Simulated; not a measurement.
Job for the program: R-CAM-B3LYP/def2-TZVPP on C4H10O (SMILES CCCCO).

Input for the program:
```yaml
crystal:
  periodic: [false, false, false]
  atoms:
    - {symbol: C, position_ang: [1.83922759, -0.08403330, 0.42398601]}
    - {symbol: C, position_ang: [0.89785373, 0.14354098, -0.75808389]}
    - {symbol: C, position_ang: [-0.51939763, -0.39182151, -0.53826920]}
    - {symbol: C, position_ang: [-1.28543896, 0.32750963, 0.56378066]}
    - {symbol: O, position_ang: [-2.60483320, -0.17863936, 0.74067134]}
    - {symbol: H, position_ang: [2.85160460, 0.24817204, 0.18780668]}
    - {symbol: H, position_ang: [1.88872268, -1.14417085, 0.68456311]}
    - {symbol: H, position_ang: [1.51616063, 0.45980729, 1.31311376]}
    - {symbol: H, position_ang: [1.31740303, -0.33633566, -1.64611698]}
    - {symbol: H, position_ang: [0.84940872, 1.21344848, -0.98667860]}
    - {symbol: H, position_ang: [-1.08563681, -0.29510056, -1.47204454]}
    - {symbol: H, position_ang: [-0.48483503, -1.45965942, -0.30203436]}
    - {symbol: H, position_ang: [-1.30757650, 1.40644426, 0.35687711]}
    - {symbol: H, position_ang: [-0.79747222, 0.19155378, 1.52891069]}
    - {symbol: H, position_ang: [-3.07519061, -0.10071582, -0.09648179]}
basis:
  gaussian:
    orbitals: def2-TZVPP
hamiltonian:
  xc: {name: CAM-B3LYP}
scf: {lower_state_search: off}
```

Output:

```
WARN dft: RAYON_NUM_THREADS=2 ignored (pool sized by the plan → 2); use --threads N
Functional definition: CAM-B3LYP
these checks for a lower state are left out or cut short: stability, starts, cluster_reference, orbital_swaps, neighbouring_geometries, increment
integrals: 0.28 GiB planned
1461 factors; their error is unknown
integrals: 0.32 GiB planned
396 factors; integrals over basis functions are off by at most 1.1e-5 eV
mean field: 2.45 GiB planned
mean field evaluation 1: about -6348.9158 eV, gradient 6.5e1 eV
mean field evaluation 2: about -6349.0661 eV, gradient 6.6e1 eV
mean field evaluation 4: about -6357.6875 eV, gradient 3.3e0 eV
mean field evaluation 8: about -6357.7072 eV, gradient 3.6e-2 eV
mean field evaluation 16: about -6357.6784 eV, gradient 4.7e-5 eV
mean field -6357.67841322 eV, -233.6403722966 hartree, gradient 5.7e-6 eV, S^2 0.000000; 0 other end points of the search recorded, 0 dependent functions left out
reference -6357.67856145 eV, -233.6403777440 hartree; 21, 21 occupied and 274, 274 virtual orbitals, 1461 factors
Total energy: -6357.67856145 eV, -233.6403777440 hartree
Checks for a lower state left out: stability, starts, cluster_reference, orbital_swaps, neighbouring_geometries, increment
```

The calculation finished and met its thresholds.

Cost: around 8 core-seconds (rough).
